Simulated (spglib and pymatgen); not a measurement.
## Ba$_{4}$P$_{2}$O structure problem

Space group Cmce (No. 64); a = 7.227 Å, b = 16.617 Å, c = 7.590 Å, α = β = γ = 90.00°

```csv
atom,site,symmetry,x,y,z
Ba,8f,m..,0.0000,0.3236,0.4337
Ba,8e,.2.,0.2500,0.0199,0.2500
P,8f,m..,0.0000,0.3652,0.0226
O,4a,2/m..,0.0000,0.0000,0.0000
```

Question: List the spots of the zero-order Laue zone for the beam along [210].

Answer: one of each Friedel pair, out to 0.64 1/Å (kinematic intensities, thin crystal, no double diffraction; above 0.5 % of the strongest):

| hkl | g (1/Å) | d (Å) | I (%) |
|---|---|---|---|
| 002 | 0.264 | 3.795 | 1.8 |
| 2 -4 0 | 0.367 | 2.726 | 100 |
| 2 -4 2 | 0.452 | 2.214 | 6.0 |
| 2 -4 -2 | 0.452 | 2.214 | 6.0 |
| 004 | 0.527 | 1.897 | 44 |
| 2 -4 3 | 0.539 | 1.854 | 48 |
| 2 -4 -3 | 0.539 | 1.854 | 48 |
| 2 -4 4 | 0.642 | 1.557 | 17 |
| 2 -4 -4 | 0.642 | 1.557 | 17 |

Coordinates from mp-28164 of the Materials Project (computed, not measured). (spglib and pymatgen; tolerance 0.01 Å.)
